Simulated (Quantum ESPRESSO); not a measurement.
Be4TeSe3, space group P-43m (No. 215):

```xyz
8
Lattice="5.3125 0.0000 0.0000 0.0000 5.3125 0.0000 0.0000 0.0000 5.3125" Properties=species:S:1:pos:R:3 pbc="T T T"
Be    -0.0538    -0.0538     0.0538
Te     1.3281     1.3281     3.9844
Be    -0.0538     2.7100     2.6025
Se     1.3281     3.9844     1.3281
Be     2.7100    -0.0538     2.6025
Se     3.9844     1.3281     1.3281
Be     2.7100     2.7100     0.0538
Se     3.9844     3.9844     3.9844
```
The cell was made here from a computed Materials Project entry: one of 4 Se replaced by Te, cell and atoms relaxed (PBE without dispersion, pw.x of a modified build of Quantum ESPRESSO, symmetry kept). The parent is BeSe in F-43m; whether this form has been observed was not checked. The swapped cell is a model, not a known phase. Stability against distortions was not tested.

```json
[
 {"site": "Be", "Wyckoff letter": "e", "site symmetry": "3m"},
 {"site": "Te", "Wyckoff letter": "a", "site symmetry": "-43m"},
 {"site": "Se", "Wyckoff letter": "c", "site symmetry": "-42m"}
]
```

Cores are frozen. Se had no test against all-electron runs.

Problem. Where does symmetry force the field gradient to vanish or to be axial, and what does the PAW reconstruction of the field gradient on a scalar-relativistic PBE ground state (Quantum ESPRESSO, JTH datasets) give?

Solution. 
```json
[
 {"site": "Be", "by symmetry": "axial, η = 0 (an axis of order 3 or more)", "Vzz (a.u.)": "under 0.02", "η_Q": "–"},
 {"site": "Te", "by symmetry": "vanishes (cubic site)", "Vzz (a.u.)": "0", "η_Q": "–"},
 {"site": "Se", "by symmetry": "axial, η = 0 (an axis of order 3 or more)", "Vzz (a.u.)": "0.407", "η_Q": "0.00"}
]
```
